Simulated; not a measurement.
C (graphene), cut as armchair ribbon, 0.74 nm wide, H-ended edges; geometry relaxed with PBE. The relaxation kept the symmetry of its start, so a lower minimum of less symmetry isn't excluded. With PBE run with an electronic-structure code the gap on the k-mesh of the run is 1.56 eV. k-points: Γ-centred 1×1×6 mesh; occupations: Fermi-Dirac, 0.020 eV; spin polarisation not allowed. Scalar-relativistic, no spin-orbit coupling.

Task: What gap does HSE06 give on the same geometry and mesh?

Result: 2.01 eV, wider by 0.45 eV.
